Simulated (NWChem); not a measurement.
|  | SMILES | formula | geometry optimised at |
|---|---|---|---|
| A | O=C1OC[C@H](F)O1 | C3H3FO3 | PBE0/def2-SVP |
| B | [O]=[Pb] | PbO, singlet | PBE0-D3(BJ)/def2-TZVP |
| C | [SeH2] | H2Se | PBE-D3(BJ)/def2-SVP |
| D | [GaH3] | GaH3 | PBE-D3(BJ)/def2-SVP |

**Question.** Rank by static isotropic polarisability, lowest first, as NWChem gives it at PBE/def2-SVPD; def2 core potentials past Kr. Flexible species stand in one conformer each, which need not be the lowest.

**Answer.** C (32.5 bohr³), D (34.7 bohr³), B (44.0 bohr³), A (47.2 bohr³)
